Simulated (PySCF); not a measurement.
Gas-phase reaction: 3 Br2 + Al2F6 ⇌ 2 AlBr3 + 6 F

Energies from PySCF, thermal terms from the rigid-rotor harmonic-oscillator model, ideal gas at 1 bar. 'Table' is the NASA 1993 thermochemical table (part measured, part estimated). After a fit of one offset per element over all species, the range-separated, M06-2X, PBE0/def2-QZVP and CCSD(T)/def2-TZVPP enthalpies, where run, lie to one side of the table for Al2F6 (+36 kJ/mol), AlBr3 (-15 kJ/mol): a fault of the table's entry, another state or a shared error of the levels is possible; this was not checked at source. † marks an energy on the PBE0/def2-TZVP geometry and frequencies. Open shells (unrestricted): F (multiplicity 2); the rest are closed-shell singlets. Spin-orbit splitting is ignored; it lowers the true energy and changes the entropy of F. Br: all electrons, no relativistic terms. The table's entry may be an old estimate for Al2F6, AlBr3 (not checked at source).

ωB97X-V/def2-TZVP† gives ΔH°(298 K) = 2094.3 kJ.

### Question
What does PBE/def2-TZVP† give, and where does the table lie?

### Answer
PBE/def2-TZVP†: 2210.9 kJ. Table: 2196.3 kJ.
